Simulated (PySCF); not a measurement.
Gas-phase reaction: 3 CH₃F + 2 CF₃ → CH₃CF₃ + 3 CH₂F₂

Computed with PySCF and rigid-rotor harmonic-oscillator thermochemistry at 1 bar. † marks an energy on the PBE0/def2-TZVP geometry and frequencies; other levels use their own. 6-31G* has spherical d functions here. Open shells (unrestricted): CF₃ (multiplicity 2); the rest are closed-shell singlets. B3LYP is the form with VWN-RPA correlation. The harmonic model lacks anharmonicity and excited electronic states, which grow with temperature; levels with a mode under 35 cm⁻¹ are left out. Internal rotation in CH₃CF₃ is treated as a harmonic vibration of one conformer, which makes the entropy rough.

| level | ΔE electronic, kJ | ΔH°(298 K), kJ | ΔS°(298 K), J/K | ΔG°(600 K), kJ |
|---|---|---|---|---|
| B3LYP/def2-TZVP† | -439 | -423 | -171 | -320 |
| HF/6-31G* | -379 | -358 | -173 | -254 |
| PBE/def2-SVP | -457 | -441 | -171 | -339 |
| PBE/def2-TZVP† | -445 | -428 | -171 | -326 |
| PBE0/def2-SVP† | -466 | -450 | -171 | -347 |
| r2SCAN/def2-TZVP† | -439 | -422 | -171 | -320 |
ΔH° is lowest at PBE0/def2-SVP† and highest at HF/6-31G*. No reference value is set beside these.
